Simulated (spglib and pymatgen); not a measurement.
```cif
data_ErO8Rb3V2
_chemical_formula_sum 'Rb3 Er1 V2 O8'
_space_group_name_H-M_alt 'P-3m1'
_space_group_IT_number 164
_space_group_name_Hall '-P 3 2"'
_cell_length_a 6.06881
_cell_length_b 6.06881
_cell_length_c 7.92987
_cell_angle_alpha 90.000
_cell_angle_beta 90.000
_cell_angle_gamma 120.000
loop_
_atom_site_label
_atom_site_type_symbol
_atom_site_symmetry_multiplicity
_atom_site_Wyckoff_symbol
_atom_site_fract_x
_atom_site_fract_y
_atom_site_fract_z
_atom_site_occupancy
Rb1 Rb 2 d 0.66667 0.33333 0.30418 1
Rb2 Rb 1 a 0.00000 0.00000 0.00000 1
Er1 Er 1 b 0.00000 0.00000 0.50000 1
V1 V 2 d 0.33333 0.66667 0.25842 1
O1 O 2 d 0.33333 0.66667 0.04612 1
O2 O 6 i 0.17464 0.34928 0.33378 1
```

Task: List the strongest reflections for Ag Kα radiation (λ = 0.560885 Å).

Result: Simulated powder pattern, Ag Kα, λ = 0.560885 Å (kinematic, ideal powder, no thermal factors, no anomalous dispersion; the 30 strongest lines at most, above 1 %, up to 2θ = 30°):

```json
[
 {"2θ (°)": "4.05", "I/Imax (%)": "27", "hkl": "(0001)"},
 {"2θ (°)": "6.12", "I/Imax (%)": "14", "hkl": "(1 0 -1 0)"},
 {"2θ (°)": "7.34", "I/Imax (%)": "8.4", "hkl": "(0 1 -1 1)+(1 0 -1 1)"},
 {"2θ (°)": "10.17", "I/Imax (%)": "100", "hkl": "(0 1 -1 2)+(1 0 -1 2)"},
 {"2θ (°)": "10.61", "I/Imax (%)": "98", "hkl": "(1 1 -2 0)"},
 {"2θ (°)": "11.36", "I/Imax (%)": "5.2", "hkl": "(1 1 -2 1)"},
 {"2θ (°)": "12.91", "I/Imax (%)": "6.9", "hkl": "(2 0 -2 1)+(0 2 -2 1)"},
 {"2θ (°)": "13.64", "I/Imax (%)": "10.0", "hkl": "(1 0 -1 3)+(0 1 -1 3)"},
 {"2θ (°)": "14.71", "I/Imax (%)": "53", "hkl": "(2 0 -2 2)+(0 2 -2 2)"},
 {"2θ (°)": "16.23", "I/Imax (%)": "4.0", "hkl": "(2 1 -3 0)"},
 {"2θ (°)": "16.26", "I/Imax (%)": "4.8", "hkl": "(0004)"},
 {"2θ (°)": "17.31", "I/Imax (%)": "9.3", "hkl": "(0 2 -2 3)+(2 0 -2 3)"},
 {"2θ (°)": "17.39", "I/Imax (%)": "7.4", "hkl": "(1 0 -1 4)+(0 1 -1 4)"},
 {"2θ (°)": "18.17", "I/Imax (%)": "43", "hkl": "(1 2 -3 2)+(2 1 -3 2)"},
 {"2θ (°)": "18.42", "I/Imax (%)": "22", "hkl": "(3 0 -3 0)"},
 {"2θ (°)": "19.46", "I/Imax (%)": "23", "hkl": "(1 1 -2 4)"},
 {"2θ (°)": "20.34", "I/Imax (%)": "5.7", "hkl": "(2 1 -3 3)+(1 2 -3 3)"},
 {"2θ (°)": "20.41", "I/Imax (%)": "8.5", "hkl": "(0 2 -2 4)+(2 0 -2 4)"},
 {"2θ (°)": "21.30", "I/Imax (%)": "21", "hkl": "(2 2 -4 0)"},
 {"2θ (°)": "23.02", "I/Imax (%)": "5.8", "hkl": "(1 1 -2 5)"},
 {"2θ (°)": "23.06", "I/Imax (%)": "6.7", "hkl": "(2 1 -3 4)+(1 2 -3 4)"},
 {"2θ (°)": "23.66", "I/Imax (%)": "20", "hkl": "(3 1 -4 2)+(1 3 -4 2)"},
 {"2θ (°)": "24.67", "I/Imax (%)": "11", "hkl": "(3 0 -3 4)+(0 3 -3 4)"},
 {"2θ (°)": "25.28", "I/Imax (%)": "5.6", "hkl": "(0 1 -1 6)+(1 0 -1 6)"},
 {"2θ (°)": "25.99", "I/Imax (%)": "9.3", "hkl": "(0 4 -4 2)+(4 0 -4 2)"},
 {"2θ (°)": "26.92", "I/Imax (%)": "6.5", "hkl": "(2 2 -4 4)"},
 {"2θ (°)": "27.63", "I/Imax (%)": "4.2", "hkl": "(1 3 -4 4)+(3 1 -4 4)"},
 {"2θ (°)": "28.14", "I/Imax (%)": "12", "hkl": "(2 3 -5 2)+(3 2 -5 2)"},
 {"2θ (°)": "28.31", "I/Imax (%)": "12", "hkl": "(4 1 -5 0)"},
 {"2θ (°)": "29.53", "I/Imax (%)": "7.2", "hkl": "(1 2 -3 6)+(2 1 -3 6)"}
]
```

The structure is the DFT-relaxed one (GGA, GGA+U or r2SCAN) of Materials Project entry mp-1209331. (spglib and pymatgen; tolerance 0.01 Å.)
